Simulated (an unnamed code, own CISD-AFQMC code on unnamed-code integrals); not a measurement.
C2H6N, SMILES `C[N+]C` (singlet; the order of the spin states depends on the level) (charge 1, multiplicity 1). This singlet lies 0.17 eV above the relaxed triplet at the level frozen-core CCSD(T)/cc-pVTZ // B3LYP-D3(BJ)/def2-TZVP (unnamed code); other levels give the other order.

Cartesian coordinates (Å):
```xyz
9

C      1.1605     0.2629     0.0459
N      0.1189    -0.6153     0.1660
C     -1.1746    -0.1894     0.0405
H      0.9530     1.3139    -0.1521
H      1.8678    -0.2141    -0.6743
H      1.8072     0.0777     0.9371
H     -1.6490    -0.8951    -0.6832
H     -1.3737     0.8633    -0.1573
H     -1.7100    -0.6040     0.9283
```
Charge +1, spin multiplicity 1.

Frozen-core correlation energies in cc-pVDZ at a geometry from B3LYP-D3(BJ)/def2-TZVP, on an HF energy of -133.31125 Ha (<S^2> = 0.00, restricted and unstable towards unrestricted orbitals). Wave-function levels are from the unnamed code, the walk from an own CISD-AFQMC code on the unnamed code integrals (time step 0.005/Ha, trial state from CCSD amplitudes, largest double 0.07).

```csv
level,correlation energy (mHa)
MP2,-425.9
CCSD,-472.3
CCSD(T),-488.4
```

Q: What correlation energy does phaseless AFQMC give, and where does it lie among these levels?

A: -490.7 ± 0.4 mHa (one standard error). AFQMC minus each level: MP2 -64.7 mHa, CCSD -18.4 mHa, CCSD(T) -2.3 mHa.
